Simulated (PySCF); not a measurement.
difluoro(methoxymethyl)borane (C2H5BF2O), SMILES FB(COC)F. Coordinates come from a PBE-D3(BJ)/def2-SVP optimisation. One conformer was computed; it need not be the lowest.

### Question
Give the equilibrium geometry at PBE-D3(BJ)/def2-SVP (PySCF confirms it by a frequency run) as a Z-matrix, and its point group. (An estimate is asked for; the answer gives what the named calculation found.)

### Answer
This is not unique; one that fits is point group Cs.
```
C
O 1 1.4057
C 2 1.4059 1 112.93
H 3 1.1075 2 107.81 1 -180.00
H 3 1.1187 4 108.57 2 121.72
H 3 1.1187 4 108.57 5 116.56
H 1 1.1246 2 112.23 3 58.30
H 1 1.1246 7 103.91 2 121.49
B 1 1.5748 7 108.07 8 114.64
F 9 1.3258 1 123.28 7 124.06
F 9 1.3342 10 117.25 1 180.00
```
